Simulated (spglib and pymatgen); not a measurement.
## K$_{2}$MoSO$_{3}$: one structure

An unreduced description of a crystal follows.

```yaml
crystal:
  lattice:
    - [-1.02267, -4.71675, 5.39556]
    - [-7.51626, 0.52806, 2.25697]
    - [-1.83210, -1.93091, -5.64958]
  atoms:
    - { symbol: K, position: [0.60272, 0.53467, 0.27449] }
    - { symbol: K, position: [0.93468, 0.59948, 0.94047] }
    - { symbol: K, position: [0.96576, 0.01032, 0.95601] }
    - { symbol: K, position: [0.29772, 0.07513, 0.62199] }
    - { symbol: Mo, position: [0.64914, 0.01335, 0.29770] }
    - { symbol: Mo, position: [0.25130, 0.59645, 0.59878] }
    - { symbol: O, position: [0.84572, 0.12515, 0.39599] }
    - { symbol: O, position: [0.68262, 0.87697, 0.55038] }
    - { symbol: O, position: [0.21782, 0.73283, 0.81798] }
    - { symbol: O, position: [0.05472, 0.48465, 0.50049] }
    - { symbol: O, position: [0.21782, 0.73283, 0.34610] }
    - { symbol: O, position: [0.68262, 0.87697, 0.07850] }
    - { symbol: S, position: [0.59252, 0.39243, 0.76939] }
    - { symbol: S, position: [0.30792, 0.21737, 0.12709] }
```

Question: Determine the space group and list the independent atoms.

Answer: Monoclinic, point group 2/m, Pearson symbol mS28; the primitive cell holds 14 atoms. Sites, in one of the equivalent choices of origin:

Space group C2/m (No. 12); a = 13.0622 Å, b = 6.2452 Å, c = 7.8655 Å, α = γ = 90.00°, β = 109.77°

```tsv
atom	site	symmetry	x	y	z
K	4i	m	0.4922	0.0000	0.2054
K	4i	m	0.1738	0.0000	0.7298
Mo	4i	m	0.1505	0.0000	0.2085
S	4i	m	0.3212	0.0000	0.4125
O	4i	m	0.0522	0.0000	0.3203
O	8j	1	0.1338	0.2359	0.0721
```

The structure is the DFT-relaxed one (GGA, GGA+U or r2SCAN) of Materials Project entry mp-1104220. Analysis: spglib and pymatgen, 0.01 Å.
